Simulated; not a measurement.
A set of cells, compared by their band gap.

Cell A: Si (diamond, Fd-3m), 2 atoms in the cell, k-point mesh 10×10×10 on the run's own vectors.
```yaml
crystal:
  lattice:
    - [0.00000, 2.71052, 2.71052]
    - [2.71052, 0.00000, 2.71052]
    - [2.71052, 2.71052, 0.00000]
  atoms:
    - { symbol: Si, position: [0.75000, 0.75000, 0.75000] }
    - { symbol: Si, position: [0.50000, 0.50000, 0.50000] }
```

Cell B: Si (P4₂/mnm), 30 atoms in the cell; this is a cell whose start was taken from, or built on, an entry of a structure database, and that this text hasn't matched to a measured one, k-point mesh 7×4×4 on the run's own vectors.
```yaml
crystal:
  lattice:
    - [0.00000, 0.00000, 5.13119]
    - [9.12524, 0.00000, 0.00000]
    - [0.00000, 9.12524, 0.00000]
  atoms:
    - { symbol: Si, position: [0.00000, 0.43565, 0.85338] }
    - { symbol: Si, position: [0.00000, 0.56435, 0.14662] }
    - { symbol: Si, position: [0.50000, 0.64662, 0.93565] }
    - { symbol: Si, position: [0.50000, 0.35338, 0.06435] }
    - { symbol: Si, position: [0.50000, 0.93565, 0.64662] }
    - { symbol: Si, position: [0.50000, 0.06435, 0.35338] }
    - { symbol: Si, position: [0.00000, 0.14662, 0.56435] }
    - { symbol: Si, position: [0.00000, 0.85338, 0.43565] }
    - { symbol: Si, position: [0.50000, 0.78690, 0.41724] }
    - { symbol: Si, position: [0.50000, 0.21310, 0.58276] }
    - { symbol: Si, position: [0.00000, 0.08276, 0.28690] }
    - { symbol: Si, position: [0.00000, 0.91724, 0.71310] }
    - { symbol: Si, position: [0.00000, 0.28690, 0.08276] }
    - { symbol: Si, position: [0.00000, 0.71310, 0.91724] }
    - { symbol: Si, position: [0.50000, 0.58276, 0.21310] }
    - { symbol: Si, position: [0.50000, 0.41724, 0.78690] }
    - { symbol: Si, position: [0.75082, 0.82776, 0.17224] }
    - { symbol: Si, position: [0.24918, 0.17224, 0.82776] }
    - { symbol: Si, position: [0.25082, 0.32776, 0.32776] }
    - { symbol: Si, position: [0.74918, 0.67224, 0.67224] }
    - { symbol: Si, position: [0.75082, 0.17224, 0.82776] }
    - { symbol: Si, position: [0.24918, 0.82776, 0.17224] }
    - { symbol: Si, position: [0.25082, 0.67224, 0.67224] }
    - { symbol: Si, position: [0.74918, 0.32776, 0.32776] }
    - { symbol: Si, position: [0.00000, 0.40921, 0.59079] }
    - { symbol: Si, position: [0.00000, 0.59079, 0.40921] }
    - { symbol: Si, position: [0.50000, 0.90921, 0.90921] }
    - { symbol: Si, position: [0.50000, 0.09079, 0.09079] }
    - { symbol: Si, position: [0.00000, 0.00000, 0.00000] }
    - { symbol: Si, position: [0.50000, 0.50000, 0.50000] }
```

All numbers come from an electronic-structure code, plane waves with PAW, its PAW set soft_1, cutoff 500 eV. The structures are at rest with PBE+D3(BJ); other levels are single points on them. Neutral cells; Fermi-Dirac smearing of at most 0.05 eV in the solids, energies taken to zero width. The lattices are those relaxed with PBE+D3(BJ), so at other levels the solids can be strained. Larger cells are relaxed from a start prepared with the learned potential CHGNet, on a coarser mesh till forces fall under 0.03 eV/Å, which some starts already meet. Cells are local rest points, mostly with their start's symmetry. A dispersion term ran beside these levels; it doesn't touch the electrons. Gaps are highest filled to lowest empty Kohn-Sham level on the run's k-point mesh, states of defects and surfaces included; edges off the mesh make the true gap smaller, and under 0.08 eV counts as none; a gap is called direct where the least direct separation is within 0.02 eV of it.

Q: What does r2SCAN give for the band gap of each cell (eV)?

A: 
```tsv
system	r2SCAN
A	0.76 (indirect)
B	none
```

With r2SCAN the value of A exceeds that of B by 0.76 eV.
